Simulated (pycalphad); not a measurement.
## Effect of Zn content in Cu-Zn

Computed with pycalphad from the COST 507 light-alloy database (1999), at 1 atm. No gas phase is included, though pure Zn would boil below 1339 K. These are 1990s assessments: newer ones move some temperatures and phases. Phase fractions are per mole of atoms. Kinetics are ignored, which matters at the lower temperatures.

```tsv
alloy	liquidus (K)	first solid	solidus (K)	phases at 410 K
Cu-5.1Zn (at.%)	1339	FCC_A1	1332	FCC_A1 1.00
Cu-10.2Zn (at.%)	1319	FCC_A1	1305	FCC_A1 1.00
Cu-15.3Zn (at.%)	1296	FCC_A1	1277	FCC_A1 1.00
Cu-20.4Zn (at.%)	1271	FCC_A1	1247	FCC_A1 1.00
Cu-40.8Zn (at.%)	1166	BCC_A2	1160	BCC_B2 0.74, FCC_A1 0.26
Cu-61.2Zn (at.%)	1106	CUZN_GAMMA	1097	CUZN_GAMMA 1.00
```

Database names, with the compositions (at.%) that they take in these runs: CUZN_GAMMA: Zn 61 Cu 39. FCC_A1 is fcc; BCC_A2 is bcc; BCC_B2 is ordered bcc (B2).
